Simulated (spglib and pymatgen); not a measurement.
Film: Ni6SnTe2, I4mm (No. 107), a = b = 3.7950 Å, c = 19.3626 Å, α = β = γ = 90.00°.

Substrate: Pt, Fm-3m (No. 225), a = b = c = 3.9432 Å, α = β = γ = 90.00°; face (110).

Task: How well do low-index faces of Ni6SnTe2 match Pt (110)? Give a small common cell within about 3 % in length and 1 % in angle.

Result: One answer among several that fit: lattice matching after Zur and McGill, cells up to 250 Å², about 3 % in length and 1 % in angle, strain as put on the film; geometry alone, chemistry at the interface ignored.

| film face | film meshes | substrate meshes | area (Å²) | side 1 (Å) | side 2 (Å) | angle (°) | strain 1 (%) | strain 2 (%) |
|---|---|---|---|---|---|---|---|---|
| (001) | 17 | 22 | 241.9 | 8.36 | 28.98 | 86.3 | -1.4 | +0.3 |
| (100) | 3 | 20 | 219.9 | 11.15 | 19.72 | 90.0 | -2.0 | +1.8 |
| (110) | none | – | – | – | – | – | – | – |
| (101) | 6 | 20 | 219.9 | 11.15 | 19.72 | 90.0 | -2.0 | -0.1 |

Pt: The structure is the DFT-relaxed one (GGA, GGA+U or r2SCAN) of Materials Project entry mp-126.

Coordinates from mp-1219797 of the Materials Project (computed, not measured). Analysis: spglib and pymatgen, 0.01 Å.
